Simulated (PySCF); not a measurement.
C3H4O2, SMILES O=C/C=C\O. Atoms are numbered in the order given.

```xyz
9

O     -0.8888    -1.2670     0.0000
C      0.3442    -1.2368     0.0000
C      1.1070    -0.0093     0.0000
C      0.4309     1.1791     0.0000
O     -0.8766     1.2838     0.0000
H      0.9086    -2.1964     0.0000
H      2.1974    -0.0275     0.0000
H      0.9520     2.1457     0.0000
H     -1.2276     0.3459     0.0000
```

Coordinates come from a ωB97X-D3(BJ)/def2-SVP optimisation. The values are those of a single conformer.

All values below come from PySCF with PBE0/def2-TZVP.

ESP charges are fitted to the potential on shells at 1.4 to 2.0 van der Waals radii. Atomic charges (e):

| atom | ESP fit | meta-Löwdin |
|---|---|---|
| O1 | -0.58 | -0.45 |
| C2 | 0.62 | 0.25 |
| C3 | -0.79 | -0.30 |
| C4 | 0.41 | 0.19 |
| O5 | -0.55 | -0.41 |
| H6 | 0.02 | 0.09 |
| H7 | 0.24 | 0.14 |
| H8 | 0.11 | 0.13 |
| H9 | 0.51 | 0.36 |

Give the Mayer and Wiberg (Löwdin basis) orders of the bonds. (Estimate from the structure and the level; the computed values follow.)


```tsv
bond	Mayer	Wiberg
O1–C2	1.81	2.52
C2–C3	1.18	1.44
C3–C4	1.60	1.81
C4–O5	1.32	1.93
C2–H6	0.97	0.86
C3–H7	0.93	0.83
C4–H8	0.96	0.86
O5–H9	0.74	0.86
```
